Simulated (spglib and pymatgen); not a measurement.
```cif
data_Br32Li24Mg4
_chemical_formula_sum 'Li24 Mg4 Br32'
_space_group_name_H-M_alt 'Fm-3m'
_space_group_IT_number 225
_space_group_name_Hall '-F 4 2 3'
_cell_length_a 10.91843
_cell_length_b 10.91843
_cell_length_c 10.91843
_cell_angle_alpha 90.000
_cell_angle_beta 90.000
_cell_angle_gamma 90.000
loop_
_atom_site_label
_atom_site_type_symbol
_atom_site_symmetry_multiplicity
_atom_site_Wyckoff_symbol
_atom_site_fract_x
_atom_site_fract_y
_atom_site_fract_z
_atom_site_occupancy
Li1 Li 24 d 0.00000 0.25000 0.25000 1
Mg1 Mg 4 a 0.00000 0.00000 0.00000 1
Br1 Br 8 c 0.25000 0.25000 0.25000 1
Br2 Br 24 e 0.00000 0.00000 0.24447 1
```

### Question
Treat the ions as point charges Li +1, Mg +2, Br -1: what are the Madelung potentials and the lattice sum per formula unit?

### Answer
Ewald energy -79.42 eV per Li6MgBr8 (-7663 kJ/mol). Potentials: Li (24d) -9.22 V, Mg (4a) -14.39 V, Br (8c) 9.22 V, Br (24e) 9.39 V (zero of potential: the cell average). This is the point-charge term alone, without repulsion, polarisation or covalency.

The structure is the DFT-relaxed one (GGA, GGA+U or r2SCAN) of Materials Project entry mp-29008. Analysis: spglib and pymatgen, 0.01 Å.
